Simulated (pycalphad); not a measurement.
**Phase fractions of Al-1.14Cu-0.51Mg (at.%)**

Computed with pycalphad from the COST 507 light-alloy database (1999), at 1 atm. The database dates from 1999; later assessments differ in places, in temperatures and in the compounds included. Phase fractions are per mole of atoms. Kinetics are ignored, which matters at the lower temperatures.

```csv
T (°C),LIQUID,FCC_A1,ALCU_THETA,SPHASE
652,1.000,-,-,-
602,(withheld),(withheld),-,-
477,-,1.000,-,-
427,-,(withheld),(withheld),-
377,-,0.981,0.019,-
327,-,0.975,0.025,-
277,-,0.970,0.029,0.001
227,-,0.965,0.025,0.010
177,-,0.963,0.022,0.015
127,-,0.962,0.020,0.018
77,-,0.961,0.019,0.020
```

Some entries are withheld; supply them.


- 602, LIQUID: 0.033
- 602, FCC_A1: 0.967
- 427, FCC_A1: 0.992
- 427, ALCU_THETA: 0.008

Database names, with the compositions (at.%) that they take in these runs: ALCU_THETA: Al 67 Cu 32; SPHASE: Al 50 Cu 25 Mg 25. FCC_A1 is fcc.
